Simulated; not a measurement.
## Unnamed-code run on MoSi₂ (I4/mmm, 3 atoms in the cell): self-consistent single point

Method of the run: PBEsol, PAW files made with PBE (plane waves; the unnamed code).

This input was run:

Input for the unnamed code:
```yaml
# MoSi2
crystal:
  lattice:
    - [-1.598098, 1.598098, 3.908122]
    - [1.598098, -1.598098, 3.908122]
    - [1.598098, 1.598098, -3.908122]
  atoms:
    - { symbol: Si, position_ang: [0.000000, -0.000000, 5.197802] }
    - { symbol: Si, position_ang: [-0.000000, 0.000000, 2.618442] }
    - { symbol: Mo, position_ang: [0.000000, 0.000000, 0.000000] }
basis:
  ecutwfc: 420.0 eV
kpoints:
  mp_grid: { grid: [17, 17, 17] }
hamiltonian:
  xc: pbesol
  pseudopotentials: { paw: { folder: ./paw }, kind: paw }
scf:
  occupations: { method: cold, width: 0.136 eV }
output:
  forces: true
  eigenvalues: true
  stress: true
```

Output (repeated stretches shortened):

```
Pseudopotentials: kind: paw
Pseudopotential: Si, paw, valence charge 4
Pseudopotential: Mo, paw, valence charge 14
Crystal: 3 atoms, lattice volume = 39.924 Å³
Basis set: ecut = 420 eV, 769 PW (Γ), exchange–correlation on 64×64×64 points (8 copies of the dense FFT grid, shifted against one another)
Bands: 15, of which v1, the nominal top of the filled ones, is band 11 counted from 1 (10 counted from 0)
Symmetry: 16 space group operations
Space group: I4/mmm (ITA 139), of the structure as read, at distance tolerance 3.4e-5 Å
k-points: 405 of 4913
PAW frozen core: Si, regenerated for the run's functional, and the local potential with it
PAW frozen core: Mo, regenerated for the run's functional, and the local potential with it
Initial density: superposition of atomic densities (chi_scale 0.1, normalization cell, long waves kept (reshape's long-wave potential 0.00 eV rms))
Initial wavefunctions: pseudopotential atomic-orbital guess
Eigensolver: davidson
Functional: x = pbesol(κ = 0.804, μ = 0.12345679012345678), c = pbesol(β = 0.046)
SCF iter   1: F=—  HF=-6143.574026 eV  |F-HF|=—  |Δ(HF+E_count)|=         —  Δρ=9.35e-2  dr2=5.22e0  ethr=3.10e-3  ⟨swp⟩=5.5  Hψ=35427  notcnv=0
all-band conjugate gradients solve this SCF's bands
preconditioner: auto → Kerker (q_TF=auto, 2.470 Å⁻¹)
SCF iter   2: F=—  HF=-6142.374729 eV  |F-HF|=—  |Δ(HF+E_count)|=    1.20e0  S|Δr|=    0.00e0  Δρ=3.15e-2  dr2=2.96e-1  ethr=3.10e-3  ⟨swp⟩=2.4  Hψ=15214  notcnv=0  defer=6
SCF iter   3: F=—  HF=-6142.315586 eV  |F-HF|=—  |Δ(HF+E_count)|=   5.91e-2  S|Δr|=    0.00e0  Δρ=1.47e-2  dr2=6.49e-2  ethr=1.34e-3  ⟨swp⟩=2.2  Hψ=9023  notcnv=0  defer=6
SCF iter   4: F=—  HF=-6142.300558 eV  |F-HF|=—  |Δ(HF+E_count)|=   1.50e-2  S|Δr|=    0.00e0  Δρ=2.63e-3  dr2=3.03e-3  ethr=2.95e-4  ⟨swp⟩=2.5  Hψ=9581  notcnv=0  defer=6
SCF iter   5: F=—  HF=-6142.299712 eV  |F-HF|=—  |Δ(HF+E_count)|=   8.46e-4  S|Δr|=    0.00e0  Δρ=3.34e-4  dr2=7.90e-5  ethr=1.38e-5  ⟨swp⟩=2.7  Hψ=9844  notcnv=0  defer=6
SCF iter   6: F=—  HF=-6142.299702 eV  |F-HF|=—  |Δ(HF+E_count)|=   1.01e-5  S|Δr|=    0.00e0  Δρ=3.73e-5  dr2=8.80e-7  ethr=3.59e-7  ⟨swp⟩=2.3  Hψ=7901  notcnv=0  defer=6
SCF iter   7: F=-6142.299702 eV  HF=-6142.299702 eV  |F-HF|=3.51e-9  |Δ(HF+E_count)|=   1.95e-7  S|Δr|=    0.00e0  Δρ=4.84e-6  dr2=8.46e-9  ethr=4.55e-10  ⟨swp⟩=6.2  Hψ=29274  notcnv=0
SCF 1 converged in 7 iterations: F = -6142.299702 eV  dr2 = 8.46e-9
SCF converged after 7 iterations
Stability not checked (fill_not_monotonic)
Free energy (F): -6142.299702 eV
Harris-Foulkes:  -6142.299702 eV  (|F-HF|=3.51e-9)
Internal energy: -6142.299426 eV  (E = F + TS)
E sigma→0 (E₀):  -6142.299610 eV
Entropy (-TS):   -0.000276 eV (-0.092 meV/atom)
Fermi energy:    16.001961 eV
--- Per-component energies (eV) ---
  E_band       = -45.688571
  E_kinetic    = 512.784824
  E_local      = -1126.311087  (includes V_loc(G=0)·N_el)
  E_nonlocal   = 194.724938
  E_hartree    = 429.287201
  E_xc         = -291.830440
  E_vxc        = -321.189751  (∫ρ·V_xc dr)
  E_paw        = -4149.966284  (= ΣΔE_a)
  E_vpaw       = -164.271253  (= ΣTr[D̂ρ^β])
  E_aug_tail   = 0.000120  (compensation charges beyond the density's cutoff)
  E_ewald      = -1711.261120
  E_core_change = 0.272421  (= ΣΔE_core)
  E_smearing   = -0.000276  (= −TS)
  E_closure    = -0.000000  (closes the sum)
  Σ components = -6142.299702   (vs F -6142.299702, Δ=0.00e0)
--- Forces (eV/Å), atoms counted from 1 ---
  atom   1  Si     0.00000000    -0.00000000    -0.01362226
  atom   2  Si     0.00000000    -0.00000000     0.01362226
  atom   3  Mo     0.00000000     0.00000000    -0.00000000
  max |Σ_I F_I| component: 1.39e-17 eV/Å
--- Stress (GPa, compression-positive) ---
       -0.926350       0.000000       0.000000
        0.000000      -0.926350       0.000000
        0.000000      -0.000000      -0.031083
  P = ⅓ Tr σ = -0.6279 GPa (-6.279 kbar)
  The stress holds the Pulay correction. Without it, at fixed plane waves, as pw.x and ABINIT print it: P = -0.6435 GPa
--- Band table (eV; the first three rows and the last of 405) ---
  k-point 0: bands = ["-44.6128", "-18.7941", "-18.7120", "-18.7120", "2.5316", "9.5631", "12.6336", "12.8857", "13.3597", "13.3597", "16.3734", "19.1533", "19.2010", "19.5360", "19.5360"]
  k-point 1: bands = ["-44.6115", "-18.7924", "-18.7209", "-18.7196", "2.6398", "9.6601", "12.1939", "12.9168", "13.0802", "13.8391", "15.9558", "18.8466", "19.3779", "19.3941", "19.5898"]
  k-point 2: bands = ["-44.6078", "-18.7873", "-18.7459", "-18.7413", "2.9587", "9.9286", "11.6238", "12.4199", "13.0139", "14.4443", "14.9849", "18.3758", "19.3384", "19.6991", "19.7140"]
  k-point 404: bands = ["-44.6115", "-18.8186", "-18.7230", "-18.7130", "4.4906", "5.9145", "12.3423", "13.6468", "15.3345", "15.3473", "15.4364", "15.5582", "16.6812", "20.8969", "21.3767"]
```

The run converged in 7 iterations.

The starting cell has typed, rounded lattice constants, without a prior relaxation at this level. Its lattice was rescaled by a random factor within 2.5 % of one. Spin polarisation is off. The unnamed code's pressure includes its estimate of the finite-basis (Pulay) stress.
